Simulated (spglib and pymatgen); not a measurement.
# Cs₃Tl₂Cl₉: one structure

A powder of Cs₃Tl₂Cl₉ is trigonal.

Simulated powder pattern, Cu Kα, λ = 1.54184 Å (kinematic, ideal powder, no thermal factors, no anomalous dispersion; the 18 strongest lines at most, above 1 %, up to 2θ = 90°):

```json
[
 {"2θ (°)": "12.40", "I/Imax (%)": "16"},
 {"2θ (°)": "13.69", "I/Imax (%)": "51"},
 {"2θ (°)": "19.87", "I/Imax (%)": "37"},
 {"2θ (°)": "20.74", "I/Imax (%)": "36"},
 {"2θ (°)": "23.83", "I/Imax (%)": "100"},
 {"2θ (°)": "24.94", "I/Imax (%)": "18"},
 {"2θ (°)": "28.56", "I/Imax (%)": "26"},
 {"2θ (°)": "31.22", "I/Imax (%)": "83"},
 {"2θ (°)": "32.11", "I/Imax (%)": "44"},
 {"2θ (°)": "34.77", "I/Imax (%)": "21"},
 {"2θ (°)": "39.65", "I/Imax (%)": "14"},
 {"2θ (°)": "40.38", "I/Imax (%)": "48"},
 {"2θ (°)": "41.91", "I/Imax (%)": "23"},
 {"2θ (°)": "47.43", "I/Imax (%)": "29"},
 {"2θ (°)": "48.78", "I/Imax (%)": "37"},
 {"2θ (°)": "52.69", "I/Imax (%)": "17"},
 {"2θ (°)": "59.60", "I/Imax (%)": "16"},
 {"2θ (°)": "66.23", "I/Imax (%)": "13"}
]
```

Index the lines and give the lattice centring and cell parameters.

Centring R, a = 12.933 Å, b = 12.933 Å, c = 18.538 Å, α = 90.00°, β = 90.00°, γ = 120.00°. Lines: 12.40° (0 1 -1 2), 13.69° (1 1 -2 0), 19.87° (1 1 -2 3), 20.74° (1 0 -1 4), 23.83° (3 0 -3 0), 24.94° (0 2 -2 4), 28.56° (2 1 -3 4), 31.22° (2 2 -4 3), 32.11° (1 1 -2 6), 34.77° (1 3 -4 4), 39.65° (1 4 -5 3)+(4 1 -5 3), 40.38° (2 2 -4 6), 41.91° (3 3 -6 0), 47.43° (1 4 -5 6)+(4 1 -5 6), 48.78° (6 0 -6 0), 52.69° (2 2 -4 9), 59.60° (5 2 -7 6)+(2 5 -7 6), 66.23° (6 3 -9 0). The structure behind the pattern has space group R-3c, hexagonal axes (No. 167); the lines alone need not fix it.

Structure: Materials Project mp-1192769, relaxed with DFT. Worked out with spglib and pymatgen to 0.01 Å.
